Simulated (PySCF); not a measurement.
Gas-phase reaction: C₄H₈ (cyclic) = 2 C₂H₂ (acetylene) + 2 H₂

Energies from PySCF (xtb for GFN2), thermal terms from the rigid-rotor harmonic-oscillator model, ideal gas at 1 bar. Table values come from the NASA 1993 polynomials. † marks an energy on the PBE0/def2-TZVP geometry and frequencies; other levels use their own. All species are closed-shell singlets. The harmonic model lacks anharmonicity and excited electronic states, which grow with temperature; levels with a mode under 35 cm⁻¹ are left out. The table's entry may be an old estimate for C₄H₈ (cyclic) (not checked at source).

```csv
level,"ΔH°(298 K), kJ",minus table,"ΔG°(2500 K), kJ"
table,428.0,-,-655.1
BLYP/def2-TZVP†,356.6,-71.4,-717.2
GFN2-xTB,562.5,134.5,-514.6
PBE/def2-SVP,522.9,94.9,-542.3
PBE/def2-TZVP†,467.4,39.4,-606.3
PBE0/def2-QZVP†,507.5,79.5,-566.3
PBE0/def2-TZVP,510.0,82.0,-563.8
r2SCAN/def2-TZVP†,470.6,42.6,-603.2
LDA/def2-TZVP†,593.6,165.6,-480.2
ωB97X-V/def2-TZVP†,492.7,64.7,-581.1
```
